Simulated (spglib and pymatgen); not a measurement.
An unreduced description of a crystal follows.

```cif
data_Al6AuSi4Tb2
_chemical_formula_sum 'Al6 Au1 Si4 Tb2'
_space_group_name_H-M_alt 'P 1'
_space_group_IT_number 1
_cell_length_a 33.76570
_cell_length_b 17.51869
_cell_length_c 17.01192
_cell_angle_alpha 155.833
_cell_angle_beta 172.938
_cell_angle_gamma 18.393
loop_
_space_group_symop_operation_xyz
  'x, y, z'
loop_
_atom_site_label
_atom_site_type_symbol
_atom_site_fract_x
_atom_site_fract_y
_atom_site_fract_z
_atom_site_occupancy
Al1 Al 0.34499 0.76889 0.09860 1
Al2 Al 0.34499 0.00529 0.62580 1
Al3 Al 0.34499 0.50266 0.63106 1
Al4 Al 0.34499 0.13750 0.36138 1
Al5 Al 0.34499 0.87127 0.89383 1
Al6 Al 0.34499 0.63487 0.36664 1
Au1 Au 0.34499 0.82008 0.99622 1
Si1 Si 0.34499 0.95543 0.72552 1
Si2 Si 0.34499 0.68473 0.26692 1
Si3 Si 0.34499 0.08650 0.46337 1
Si4 Si 0.34499 0.55366 0.52906 1
Tb1 Tb 0.34499 0.38596 0.86445 1
Tb2 Tb 0.34499 0.25420 0.12798 1
```

Task: What is the symmetry of this crystal? Give space group, standard cell and sites.

Result: Trigonal, point group -3m, Pearson symbol hR13; the primitive cell holds 13 atoms. Sites, in one of the equivalent choices of origin:

Space group R-3m, hexagonal axes (No. 166); a = 4.1832 Å, b = 4.1832 Å, c = 50.5188 Å, α = 90.00°, β = 90.00°, γ = 120.00°

```json
[
 {"atom": "Tb", "site": "6c", "symmetry": "3m", "x": "0.0000", "y": "0.0000", "z": "0.4341"},
 {"atom": "Al", "site": "6c", "symmetry": "3m", "x": "0.0000", "y": "0.0000", "z": "0.0512"},
 {"atom": "Al", "site": "6c", "symmetry": "3m", "x": "0.0000", "y": "0.0000", "z": "0.1852"},
 {"atom": "Al", "site": "6c", "symmetry": "3m", "x": "0.0000", "y": "0.0000", "z": "0.3174"},
 {"atom": "Si", "site": "6c", "symmetry": "3m", "x": "0.0000", "y": "0.0000", "z": "0.2664"},
 {"atom": "Si", "site": "6c", "symmetry": "3m", "x": "0.0000", "y": "0.0000", "z": "0.1353"},
 {"atom": "Au", "site": "3a", "symmetry": "-3m", "x": "0.0000", "y": "0.0000", "z": "0.0000"}
]
```

Coordinates from mp-11629 of the Materials Project (computed, not measured). Worked out with spglib and pymatgen to 0.01 Å.
